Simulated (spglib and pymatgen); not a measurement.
Simulated powder pattern, Cu Kα, λ = 1.54184 Å (kinematic, ideal powder, no thermal factors, no anomalous dispersion; the 14 strongest lines at most, above 1 %, up to 2θ = 90°):

| 2θ (°) | I/Imax (%) |
|---|---|
| 21.97 | 39 |
| 23.07 | 24 |
| 25.26 | 36 |
| 31.79 | 21 |
| 32.58 | 78 |
| 35.80 | 71 |
| 36.27 | 100 |
| 40.61 | 40 |
| 45.71 | 31 |
| 46.35 | 30 |
| 56.15 | 23 |
| 59.91 | 32 |
| 62.78 | 22 |
| 67.14 | 19 |

Question: Which structure gives this pattern?
(A) ErCoSi, Pnma (No. 62), a = 6.7904 Å, b = 4.1320 Å, c = 6.8354 Å, α = β = γ = 90.00°
(B) ErCoSi2, Cmcm (No. 63), a = 3.9698 Å, b = 16.1834 Å, c = 3.9177 Å, α = β = γ = 90.00°
(C) Er2CoSi2, C2/m (No. 12), a = 10.2079 Å, b = 4.1222 Å, c = 9.9054 Å, α = γ = 90.00°, β = 119.14°
(D) Er(SiRu)2, I4/mmm (No. 139), a = b = 4.1539 Å, c = 9.4600 Å, α = β = γ = 90.00°

Answer: B, ErCoSi2, Cmcm (No. 63), a = 3.9698 Å, b = 16.1834 Å, c = 3.9177 Å, α = β = γ = 90.00°

Other candidates: Er2CoSi2, DFT-relaxed, Materials Project mp-568728; Er(SiRu)2, DFT-relaxed, Materials Project mp-5022; ErCoSi, DFT-relaxed, Materials Project mp-1102621.

Structure: Materials Project mp-3128, relaxed with DFT. By spglib and pymatgen, symprec 0.01 Å.
